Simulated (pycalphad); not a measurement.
## Effect of Cu content in Al-Cu

All values are pycalphad results on the COST 507 light-alloy database (1999) (1 atm), not direct measurements. These are 1990s assessments: newer ones move some temperatures and phases. Amounts are mole fractions of atoms. Diffusion is slow at the low end, where real alloys seldom reach equilibrium.

**Question.** One of these alloys has its liquidus at 912 K, its solidus at 821 K, and holds fcc 0.90, ALCU_THETA 0.10 at 500 K. Which?
(A) Al-2.34Cu (at.%)
(B) Al-0.29Cu (at.%)
(C) Al-1.17Cu (at.%)
(D) Al-4.68Cu (at.%)
(E) Al-3.51Cu (at.%)

**Answer.** E, Al-3.51Cu (at.%). The others: Al-0.29Cu (at.%), liquidus 932, solidus 916; Al-1.17Cu (at.%), liquidus 926, solidus 868; Al-2.34Cu (at.%), liquidus 919, solidus 826; Al-4.68Cu (at.%), liquidus 906, solidus 821

Database names, with the compositions (at.%) that they take in these runs: ALCU_THETA: Al 67 Cu 32.
